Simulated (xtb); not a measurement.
xtb input (GFN1-xTB):

```bash
xtb mol.xyz --gfn 1 --sp --chrg 1 --uhf 0
```
mol.xyz:
```
4

F      1.52215281    -0.02449207     0.02666782
Si     0.00000000     0.00000000     0.00000000
F     -0.73994970     1.33066329    -0.00835788
F     -0.78220311    -1.30617122    -0.01830993
```

End of the output:

```
         :::::::::::::::::::::::::::::::::::::::::::::::::::::
         ::                     SUMMARY                     ::
         :::::::::::::::::::::::::::::::::::::::::::::::::::::
         :: total energy             -16.909803697257 Eh    ::
         :: gradient norm              0.011782497215 Eh/a0 ::
         :: HOMO-LUMO gap              5.278235102862 eV    ::
         ::.................................................::
         :: SCC energy               -16.975059408488 Eh    ::
         :: -> electrostatic           0.130004589579 Eh    ::
         :: repulsion energy           0.065893501082 Eh    ::
         :: dispersion energy         -0.000637789851 Eh    ::
         :: halogen bond corr.         0.000000000000 Eh    ::
         :: add. restraining           0.000000000000 Eh    ::
         :: total charge               1.000000000000 e     ::
         :::::::::::::::::::::::::::::::::::::::::::::::::::::

           -------------------------------------------------
          |                Property Printout                |
           -------------------------------------------------

    * Orbital Energies and Occupations

         #    Occupation            Energy/Eh            Energy/eV
      -------------------------------------------------------------
         1        2.0000           -1.1846777             -32.2367
         2        2.0000           -1.1763183             -32.0093
         3        2.0000           -1.1763183             -32.0093
         4        2.0000           -0.9318546             -25.3571
         5        2.0000           -0.8932891             -24.3076
         6        2.0000           -0.8932891             -24.3076
         7        2.0000           -0.8807639             -23.9668
         8        2.0000           -0.8807639             -23.9668
         9        2.0000           -0.8779730             -23.8909
        10        2.0000           -0.8633961             -23.4942
        11        2.0000           -0.8633961             -23.4942
        12        2.0000           -0.8556679             -23.2839 (HOMO)
        13                         -0.6616964             -18.0057 (LUMO)
        14                         -0.4992433             -13.5851
        15                         -0.2969605              -8.0807
        16                         -0.2969605              -8.0807
Note: The following floating-point exceptions are signalling: IEEE_DENORMAL
normal termination of xtb
        17                         -0.2794502              -7.6042
        18                         -0.2794502              -7.6042
        19                         -0.0420165              -1.1433
        20                          0.5420527              14.7500
        21                          0.5420527              14.7500
      -------------------------------------------------------------
                  HL-Gap            0.1939716 Eh            5.2782 eV
             Fermi-level           -0.7586822 Eh          -20.6448 eV

  Mulliken/CM5 charges         n(s)   n(p)   n(d)
     1F     0.01193  0.03950   1.734  5.254  0.000
     2Si    0.96421  0.88150   0.896  0.921  1.219
     3F     0.01193  0.03950   1.734  5.254  0.000
     4F     0.01193  0.03950   1.734  5.254  0.000

Wiberg/Mayer (AO) data.
largest (>0.10) Wiberg bond orders for each atom

 ---------------------------------------------------------------------------
     #   Z sym  total        # sym  WBO       # sym  WBO       # sym  WBO
 ---------------------------------------------------------------------------
     1   9 F    1.673 --     2 Si   1.550
     2  14 Si   4.650 --     3 F    1.550     1 F    1.550     4 F    1.550
     3   9 F    1.673 --     2 Si   1.550
     4   9 F    1.673 --     2 Si   1.550
 ---------------------------------------------------------------------------

Topologies differ in total number of bonds
Writing topology from bond orders to xtbtopo.mol

 dipole moment from electron density (au)
     X       Y       Z
  -0.0000   0.0000  -0.0000  total (Debye):    0.000

           -------------------------------------------------
          | TOTAL ENERGY              -16.909803697257 Eh   |
          | GRADIENT NORM               0.011782497215 Eh/α |
          | HOMO-LUMO GAP               5.278235102862 eV   |
           -------------------------------------------------

------------------------------------------------------------------------
------------------------------------------------------------------------
 total:
 SCF:
```
